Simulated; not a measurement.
Spin states of [C4H11Ge]+, started from a rough xTB geometry. Each multiplicity (1, 3) was relaxed separately from this start (or a copy with other small noise):

```xyz
16

C     -1.0677     1.4070     0.0751
C     -0.6072     0.0022    -0.0671
C     -1.1500    -0.9855     0.9011
C      0.2548    -0.4029    -1.0764
Ge     2.1702    -0.1416    -0.1826
H     -2.0913     1.5419    -0.3250
H     -0.4406     2.0530    -0.5071
H     -1.0863     1.7367     1.1070
H     -0.5380    -1.8483     1.0080
H     -2.0764    -1.3567     0.5150
H     -1.3182    -0.5405     1.8971
H      0.2396    -1.4452    -1.3428
H      0.3181     0.2858    -1.9603
H      2.1931    -1.1965     0.8932
H      3.0626    -0.3873    -1.3229
H      2.1373     1.2779     0.3877
```

Charge 1. Energies are electronic, without zero-point terms. Only these multiplicities were tried. The multiplicity alone is fixed; the spatial state is the one that the search reached.

Results with PBE0/def2-TZVP (unrestricted):

```
state    ΔE (kcal/mol)  <S²>  point group                                                                bonding                                                                Hessian
-------  -------------  ----  -----------  ---------------------------------------------------------------------  ---------------------------------------------------------------------
singlet            0.0  0.00           Cs                                                             same bonds                                                                minimum
triplet           78.1  2.01           C1  separated C4H8 + GeH3 (closest contact Ge···H 3.4 Å, total charge +1)  very flat minimum (lowest mode 13 cm⁻¹; its symmetry is not resolved)
```

- singlet: Bond lengths (Å): C1–C2 1.475, C1–H6 1.099, C1–H7 1.088, C1–H8 1.093, C2–C3 1.475, C2–C4 1.392, C3–H9 1.088, C3–H10 1.099 (the first ones only); angles (°): C2–C1–H6 107.1, C2–C1–H7 113.5, C2–C1–H8 111.5, H6–C1–H7 108.2, H6–C1–H8 105.4, H7–C1–H8 110.7, C1–C2–C3 118.0, C1–C2–C4 121.0 (the first ones only).
- triplet: Distances (Å): C1–C2 1.463, C1–H6 1.091, C1–H7 1.091, C1–H8 1.108, C2–C3 1.463, C2–C4 1.419, C3–H9 1.090, C3–H10 1.106 (the first ones only); angles (°): C2–C1–H6 112.6, C2–C1–H7 113.4, C2–C1–H8 106.3, H6–C1–H7 111.6, H6–C1–H8 106.1, H7–C1–H8 106.1, C1–C2–C3 120.7, C1–C2–C4 119.5 (the first ones only); closest contact between the pieces: Ge5···H13 3.44.

triplet: Which piece holds the charge and spin is not read from the run.
triplet: Distances between the pieces and their soft modes are only loosely converged.
